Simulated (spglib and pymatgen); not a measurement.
```cif
data_Au8Tm2
_chemical_formula_sum 'Tm2 Au8'
_space_group_name_H-M_alt 'I4/m'
_space_group_IT_number 87
_space_group_name_Hall '-I 4'
_cell_length_a 6.70233
_cell_length_b 6.70233
_cell_length_c 4.16054
_cell_angle_alpha 90.000
_cell_angle_beta 90.000
_cell_angle_gamma 90.000
loop_
_atom_site_label
_atom_site_type_symbol
_atom_site_symmetry_multiplicity
_atom_site_Wyckoff_symbol
_atom_site_fract_x
_atom_site_fract_y
_atom_site_fract_z
_atom_site_occupancy
Tm1 Tm 2 a 0.00000 0.00000 0.00000 1
Au1 Au 8 h 0.39996 0.19972 0.00000 1
```

**Question.** List the strongest reflections for Cu Kα1 radiation (λ = 1.54056 Å).

**Answer.** Simulated powder pattern, Cu Kα1, λ = 1.54056 Å (kinematic, ideal powder, no thermal factors, no anomalous dispersion; the 30 strongest lines at most, above 1 %, up to 2θ = 90°):

| 2θ (°) | I/Imax (%) | hkl |
|---|---|---|
| 36.93 | 100 | (211)+(121) |
| 42.62 | 34 | (130)+(310) |
| 43.47 | 16 | (002) |
| 61.86 | 11 | (420)+(240) |
| 62.51 | 22 | (132)+(312) |
| 74.27 | 27 | (501)+(341) |
| 75.47 | 13 | (213)+(123) |
| 78.61 | 12 | (422)+(242) |

The structure is the DFT-relaxed one (GGA, GGA+U or r2SCAN) of Materials Project entry mp-1068348. By spglib and pymatgen, symprec 0.01 Å.
